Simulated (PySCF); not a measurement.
Computed IR spectrum (relative IR intensity) of a molecule C2H3BO3. The structure is a stationary point at PBE-D3(BJ)/def2-SVP. The values are those of a single conformer. Calculation: PBE-D3(BJ)/def2-SVP (PySCF 2.14.0). Harmonic, unscaled wavenumbers; measured fundamentals usually lie a few per cent lower.

ν (cm⁻¹): 152 (w), 246 (vw), 277 (w), 488 (m), 597 (vw), 678 (vw), 941 (s), 978 (m), 1153 (m), 1259 (w), 1396 (w), 1514 (vs), 1839 (s), 2971 (w), 3042 (w), 3768 (m) (against the strongest line: vs over 80 %, s over 45 %, m over 15 %, w over 4 %, vw less)

Task: Which structure fits?
A) C=C1OB(O)O1
B) O=C1CB(O)O1
C) O=CB1OCO1
D) O=C1COB1O

Result: D, O=C1COB1O
